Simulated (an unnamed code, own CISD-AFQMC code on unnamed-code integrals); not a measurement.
HClGe, SMILES `[Cl][GeH]` (excited triplet) (charge 0, multiplicity 3). This triplet is an excited state, 1.69 eV above the relaxed singlet at the level composite: frozen-core CCSD(T) with HF/cc-pVQZ and the correlation energy extrapolated as X^-3 from cc-pVTZ and cc-pVQZ, plus CCSDT(Q) minus CCSD(T) in cc-pVDZ // PBE0-D3(BJ)/def2-TZVP (unnamed code).

Cartesian coordinates (Å):
SMILES: [Cl][GeH]
```xyz
3

Cl     1.7037    -0.2187     0.0000
Ge    -0.2710     0.6269     0.0000
H     -1.4327    -0.4082     0.0000
```
Charge 0, spin multiplicity 3.

Frozen-core energies in cc-pVDZ from the unnamed code at a geometry from PBE0-D3(BJ)/def2-TZVP; the HF reference has <S^2> = 2.01 and the T1 diagnostic is 0.013.

```csv
level,energy (Ha)
HF,-2535.39594
MP2,-2535.60709
CCSD,-2535.63274
CCSD(T),-2535.63885
```

Estimate the energies of CCSDT, phaseless AFQMC, CISD trial (own CISD-AFQMC code on the unnamed code integrals; ±0.19 mHa) and CCSDT(Q), and give each level's difference from CCSDT(Q).


```json
[
 {"level": "MP2", "energy (Ha)": "-2535.60709", "difference from CCSDT(Q) (mHa)": "32.91"},
 {"level": "CCSD", "energy (Ha)": "-2535.63274", "difference from CCSDT(Q) (mHa)": "7.26"},
 {"level": "CCSD(T)", "energy (Ha)": "-2535.63885", "difference from CCSDT(Q) (mHa)": "1.16"},
 {"level": "CCSDT", "energy (Ha)": "-2535.63956", "difference from CCSDT(Q) (mHa)": "0.45"},
 {"level": "phaseless AFQMC, CISD trial (own CISD-AFQMC code on the unnamed code integrals; ±0.19 mHa)", "energy (Ha)": "-2535.63949", "difference from CCSDT(Q) (mHa)": "0.51"},
 {"level": "CCSDT(Q)", "energy (Ha)": "-2535.64001", "difference from CCSDT(Q) (mHa)": "0.00"}
]
```
